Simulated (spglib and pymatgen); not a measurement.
Simulated powder pattern, Co Kα, λ = 1.79026 Å (kinematic, ideal powder, no thermal factors, no anomalous dispersion; the 14 strongest lines at most, above 1 %, up to 2θ = 90°):

```json
[
 {"2θ (°)": "23.96", "I/Imax (%)": "9.0"},
 {"2θ (°)": "33.91", "I/Imax (%)": "25"},
 {"2θ (°)": "34.27", "I/Imax (%)": "100"},
 {"2θ (°)": "34.36", "I/Imax (%)": "25"},
 {"2θ (°)": "49.05", "I/Imax (%)": "26"},
 {"2θ (°)": "49.44", "I/Imax (%)": "13"},
 {"2θ (°)": "60.91", "I/Imax (%)": "22"},
 {"2θ (°)": "61.31", "I/Imax (%)": "10"},
 {"2θ (°)": "61.49", "I/Imax (%)": "20"},
 {"2θ (°)": "61.60", "I/Imax (%)": "11"},
 {"2θ (°)": "72.21", "I/Imax (%)": "16"},
 {"2θ (°)": "82.12", "I/Imax (%)": "9.9"},
 {"2θ (°)": "82.43", "I/Imax (%)": "4.6"},
 {"2θ (°)": "82.72", "I/Imax (%)": "9.4"}
]
```

Problem. To which candidate does the pattern belong?
A. BaPbO3, C2/m (No. 12), a = 8.7169 Å, b = 8.6790 Å, c = 6.1311 Å, α = γ = 90.00°, β = 134.47°
B. BaPbO3, Pm-3m (No. 221), a = b = c = 4.3622 Å, α = β = γ = 90.00°
C. BaPbO3, I4/mcm (No. 140), a = b = 6.0384 Å, c = 8.7237 Å, α = β = γ = 90.00°
D. BaPbO3, Imma (No. 74), a = 6.0603 Å, b = 8.5613 Å, c = 6.1391 Å, α = β = γ = 90.00°

Solution. D, BaPbO3, Imma (No. 74), a = 6.0603 Å, b = 8.5613 Å, c = 6.1391 Å, α = β = γ = 90.00°

Other candidates: BaPbO3, DFT-relaxed, Materials Project mp-20461; BaPbO3, DFT-relaxed, Materials Project mp-21280; BaPbO3, DFT-relaxed, Materials Project mp-20991.

The structure is the DFT-relaxed one (GGA, GGA+U or r2SCAN) of Materials Project entry mp-22230. By spglib and pymatgen, symprec 0.01 Å.
